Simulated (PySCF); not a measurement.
Gas-phase reaction: HSiNH2 + N → SiN + NH3

Computed with PySCF and rigid-rotor harmonic-oscillator thermochemistry at 1 bar. † marks an energy on the PBE0/def2-TZVP geometry and frequencies; other levels use their own. Open shells (unrestricted): N (multiplicity 4), SiN (multiplicity 2); the rest are closed-shell singlets. B3LYP is the form with VWN-RPA correlation. HSiNH2: computed as isolated molecules; such fragments, hydroxides, amides, oligomers or adducts are transient or little studied in the gas.

```csv
level,"ΔH°(298 K), kJ"
B3LYP/def2-TZVP†,-152
BLYP/def2-TZVP†,?
M06-2X/def2-TZVP†,?
PBE/def2-TZVP†,-193
PBE0/def2-QZVP†,?
PBE0/def2-SVP†,-113
PBE0/def2-TZVP,-134
LDA/def2-TZVP†,-219
ωB97M-V/def2-TZVP†,-128
ωB97X-V/def2-TZVP†,?
```

Problem. Fill in the missing entries.

Solution. 
- BLYP/def2-TZVP†, ΔH°(298 K), kJ: -196
- M06-2X/def2-TZVP†, ΔH°(298 K), kJ: -123
- PBE0/def2-QZVP†, ΔH°(298 K), kJ: -140
- ωB97X-V/def2-TZVP†, ΔH°(298 K), kJ: -122
